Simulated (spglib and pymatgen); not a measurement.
Simulated powder pattern, Fe Kα, λ = 1.93735 Å (kinematic, ideal powder, no thermal factors, no anomalous dispersion; the 14 strongest lines at most, above 1 %, up to 2θ = 90°):

| 2θ (°) | I/Imax (%) |
|---|---|
| 29.21 | 1.7 |
| 41.79 | 9.6 |
| 45.74 | 16 |
| 51.80 | 37 |
| 55.20 | 100 |
| 60.58 | 36 |
| 64.68 | 6.5 |
| 72.51 | 2.9 |
| 79.10 | 5.2 |
| 86.45 | 9.0 |

**Question.** Which structure gives this pattern?
A. Co6Mo6C, Fd-3m, origin choice 1 (No. 227), a = b = c = 10.8646 Å, α = β = γ = 90.00°
B. Ge3Mo5C, P6₃/mcm (No. 193), a = b = 7.4697 Å, c = 5.3412 Å, α = β = 90.00°, γ = 120.00°
C. DyMoC2, Pnma (No. 62), a = 5.7046 Å, b = 3.3990 Å, c = 10.7940 Å, α = β = γ = 90.00°
D. Nd2MoC2, P4₂/mnm (No. 136), a = b = 5.8284 Å, c = 10.3678 Å, α = β = γ = 90.00°

**Answer.** A, Co6Mo6C, Fd-3m, origin choice 1 (No. 227), a = b = c = 10.8646 Å, α = β = γ = 90.00°

Other candidates: Ge3Mo5C, DFT-relaxed, Materials Project mp-18021; DyMoC2, DFT-relaxed, Materials Project mp-1189253; Nd2MoC2, DFT-relaxed, Materials Project mp-603912.

Coordinates from mp-1193869 of the Materials Project (computed, not measured). Analysis: spglib and pymatgen, 0.01 Å.
